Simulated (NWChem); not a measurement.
Species: C2H2BF; SMILES C#CBF

Results from NWChem. Structure relaxed at the PBE0/def2-SVP level. Static field.

For level CAM-B3LYP/def2-SVPD:

```
Item                              Value
--------------------------------  -----
isotropic polarisability (bohr³)   36.8
anisotropy (bohr³)                 26.0
```

Q: How do the values read with level PBE/def2-SVPD instead?

A: isotropic polarisability (bohr³): 38.4
anisotropy (bohr³): 28.3
